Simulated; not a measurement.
# Convergence study of the k-point mesh at a smearing width of 0.3 eV for AuAl₂ (I4mm, 3 atoms in the cell)

```yaml
crystal:
  lattice:
    - [0.00000, 3.01500, 3.01500]
    - [3.01500, 0.00000, 3.01500]
    - [3.01500, 3.01500, 0.00000]
  atoms:
    - { symbol: Al, position: [0.25000, 0.25000, 0.25000] }
    - { symbol: Al, position: [0.75000, 0.75000, 0.75000] }
    - { symbol: Au, position: [0.00829, 0.00829, 0.99171] }
```

Method: PBE (plane waves, PAW).

Base settings: basis.ecutwfc = 420 eV; kpoints.mp_grid.grid = 10 10 10; hamiltonian.xc = pbe; hamiltonian.pseudopotentials = {kind: paw} (the program's default PAW files); scf.occupations.method = fermi_dirac; scf.occupations.width = 0.1 eV.

In this ladder: scf.occupations.width = 0.3 eV.

The count of work is k-points × plane waves × bands × iterations; it is no time. 

The starting cell has typed, rounded lattice constants, without a prior relaxation at this level. Its lattice was rescaled by up to half a per cent. One atom was moved a little off its site on purpose. The program's pressure includes its estimate of the finite-basis (Pulay) stress.

```csv
kpoints.mp_grid.grid,free energy less the last step's (meV/atom),pressure (GPa),largest difference of a force vector from the last step's (eV/Å),count of work / last
4 4 4,-0.80,1.28,0.011,0.016
5 5 5,-3.80,1.89,0.001,0.022
6 6 6,0.13,2.06,0.000,0.042
7 7 7,0.19,2.00,0.001,0.048
9 9 9,-0.10,2.00,0.000,0.090
10 10 10,0.14,2.01,0.000,0.12
13 13 13,-0.02,2.00,0.000,0.24
15 15 15,0.01,2.01,0.000,0.35
18 18 18,0.00,2.01,0.000,0.58
22 22 22,0.00,2.01,0.000,1.0
```

Coarsest kpoints.mp_grid.grid that holds the forces within 0.005 eV/Å of the last step, with all finer ones: 5 5 5, at 0.022 of the last step's count of work; the step before is off by 0.011 eV/Å.

Coarsest kpoints.mp_grid.grid that holds the free energy within 1 meV/atom of the last step, with all finer ones: 6 6 6, at 0.042 of the last step's count of work; the step before is off by 3.8 meV/atom.

Coarsest kpoints.mp_grid.grid that holds the pressure within 0.2 GPa of the last step, with all finer ones: 5 5 5, at 0.022 of the last step's count of work; the step before is off by 0.72 GPa.

Keys are those of the program.
